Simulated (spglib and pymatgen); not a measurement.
**Y₄Si₅Ir₉: a form to analyse**

Space group P6₃/mmc (No. 194); a = 5.5294 Å, b = 5.5294 Å, c = 22.5051 Å, α = 90.00°, β = 90.00°, γ = 120.00°

```json
[
 {"atom": "Y", "site": "4f", "symmetry": "3m.", "x": "0.6667", "y": "0.3333", "z": "0.0273"},
 {"atom": "Y", "site": "4f", "symmetry": "3m.", "x": "0.6667", "y": "0.3333", "z": "0.1737"},
 {"atom": "Si", "site": "2a", "symmetry": "-3m.", "x": "0.0000", "y": "0.0000", "z": "0.0000"},
 {"atom": "Si", "site": "4f", "symmetry": "3m.", "x": "0.3333", "y": "0.6667", "z": "0.1678"},
 {"atom": "Si", "site": "4e", "symmetry": "3m.", "x": "0.0000", "y": "0.0000", "z": "0.1674"},
 {"atom": "Ir", "site": "12k", "symmetry": ".m.", "x": "0.1672", "y": "0.3344", "z": "0.0874"},
 {"atom": "Ir", "site": "6h", "symmetry": "mm2", "x": "0.1669", "y": "0.3338", "z": "0.2500"}
]
```

Primitive lattice vectors (Å):
```
 5.5294   0.0000   0.0000
-2.7647   4.7886   0.0000
 0.0000   0.0000  22.5051
```

Compute the reciprocal basis b1, b2, b3 (a_i·b_j = 2π δ_ij).

rows in 1/Å:
```
1.1363  0.6561  0.0000
0.0000  1.3121  0.0000
0.0000  0.0000  0.2792
```

Zone volume 0.4163 Å⁻³.

Reduce the Γ-centred 6×6×1 Monkhorst–Pack mesh by symmetry and time reversal: how many points are left?

7 of 36.

Structure: Materials Project mp-1207756, relaxed with DFT. Worked out with spglib and pymatgen to 0.01 Å.
